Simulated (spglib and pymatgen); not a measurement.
```
CELL_PARAMETERS angstrom
      4.93539    -3.82746     0.00000
      4.93539     3.82746     0.00000
      0.00000     0.00000     5.28478
ATOMIC_POSITIONS crystal
  Ca 0.33854 0.66146 0.75000
  Ca 0.66146 0.33854 0.25000
  Ga 0.94566 0.05434 0.75000
  Ga 0.05434 0.94566 0.25000
  Ga 0.91415 0.47497 0.75000
  Ga 0.08585 0.52503 0.25000
  Ga 0.47497 0.91415 0.25000
  Ga 0.52503 0.08585 0.75000
  Co 0.79881 0.79881 0.00000
  Co 0.20119 0.20119 0.00000
  Co 0.20119 0.20119 0.50000
  Co 0.79881 0.79881 0.50000
```

Question: Compute the reciprocal basis b1, b2, b3 (a_i·b_j = 2π δ_ij).

Answer: rows in 1/Å:
```
 0.6365  -0.8208   0.0000
 0.6365   0.8208   0.0000
 0.0000   0.0000   1.1889
```

Zone volume 1.242 Å⁻³.

Question: How many irreducible k-points remain of a Γ-centred 7×7×8 mesh, with time reversal?

Answer: 80 of 392.

Structure: Materials Project mp-1101789, relaxed with DFT. By spglib and pymatgen, symprec 0.01 Å.
